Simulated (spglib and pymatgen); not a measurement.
## Zr5Al3 in P6₃/mcm

```cif
data_Al6Zr10
_chemical_formula_sum 'Zr10 Al6'
_space_group_name_H-M_alt 'P63/mcm'
_space_group_IT_number 193
_space_group_name_Hall '-P 6c 2'
_cell_length_a 8.34531
_cell_length_b 8.34531
_cell_length_c 5.54184
_cell_angle_alpha 90.000
_cell_angle_beta 90.000
_cell_angle_gamma 120.000
loop_
_atom_site_label
_atom_site_type_symbol
_atom_site_symmetry_multiplicity
_atom_site_Wyckoff_symbol
_atom_site_fract_x
_atom_site_fract_y
_atom_site_fract_z
_atom_site_occupancy
Zr1 Zr 4 d 0.33333 0.66667 0.00000 1
Zr2 Zr 6 g 0.23886 0.23886 0.75000 1
Al1 Al 6 g 0.39305 0.39305 0.25000 1
```

Task: Describe the stacking of atomic layers parallel to (100) and the surface mesh of an ideal cut.

Result: Surface mesh 5.542 Å × 8.345 Å, angle 90.0°, area 46.25 Å². The stacking repeats (up to a lateral shift) every 7.227 Å. Layers (atoms within 0.1 Å grouped), per mesh:

| layer | height (Å) | atoms | gap to next (Å) |
|---|---|---|---|
| 1 | 0.00 | Zr2 Al2 | 1.73 |
| 2 | 1.73 | Zr2 | 0.68 |
| 3 | 2.41 | Zr2 | 0.43 |
| 4 | 2.84 | Al2 | 1.55 |
| 5 | 4.39 | Al2 | 0.43 |
| 6 | 4.82 | Zr2 | 0.68 |
| 7 | 5.50 | Zr2 | 1.73 |

Coordinates from mp-2044 of the Materials Project (computed, not measured). Analysis: spglib and pymatgen, 0.01 Å.
